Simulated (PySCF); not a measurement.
Gas-phase reaction: 3 SnH₄ + 4 CCl₄ ⇌ 3 SnCl₄ + 4 CH₃Cl

Computed with PySCF and rigid-rotor harmonic-oscillator thermochemistry at 1 bar. † marks an energy on the PBE0/def2-TZVP geometry and frequencies. MP2 freezes the core. All species are closed-shell singlets. Sn: scalar-relativistic def2 core potential, no spin-orbit coupling. MP2 isn't extrapolated to the basis-set limit; its ΔH°(298 K) is -1880.4 kJ in def2-SVP and -1886.8 kJ in def2-TZVPP. The harmonic model lacks anharmonicity and excited electronic states, which grow with temperature; levels with a mode under 35 cm⁻¹ are left out. Soft modes under 120 cm⁻¹ make the harmonic entropy rough for SnCl₄.

ΔH° and ΔS° at 298 K: BLYP/def2-TZVP† -1859 kJ, 117 J/K; M06-2X/def2-TZVP† -2040 kJ, 117 J/K; MP2/def2-SVP† -1880 kJ, 117 J/K; MP2/def2-TZVPP† -1887 kJ, 117 J/K; PBE0/def2-QZVP† -1892 kJ, 117 J/K; r2SCAN/def2-TZVP† -1891 kJ, 117 J/K.

Q: With the heat capacities included, give log10 K (1 bar) at 800, 1000, 1200, 1600, 2000 K from BLYP/def2-TZVP†, M06-2X/def2-TZVP†, MP2/def2-SVP†, MP2/def2-TZVPP†, PBE0/def2-QZVP†, r2SCAN/def2-TZVP†.

A: 
| T (K) | BLYP/def2-TZVP† | M06-2X/def2-TZVP† | MP2/def2-SVP† | MP2/def2-TZVPP† | PBE0/def2-QZVP† | r2SCAN/def2-TZVP† |
|---|---|---|---|---|---|---|
| 800 | 126.6 | 138.4 | 128.0 | 128.4 | 128.8 | 128.7 |
| 1000 | 102.0 | 111.4 | 103.1 | 103.4 | 103.7 | 103.6 |
| 1200 | 85.4 | 93.3 | 86.3 | 86.6 | 86.8 | 86.8 |
| 1600 | 64.6 | 70.5 | 65.3 | 65.5 | 65.7 | 65.6 |
| 2000 | 52.0 | 56.7 | 52.5 | 52.7 | 52.8 | 52.8 |
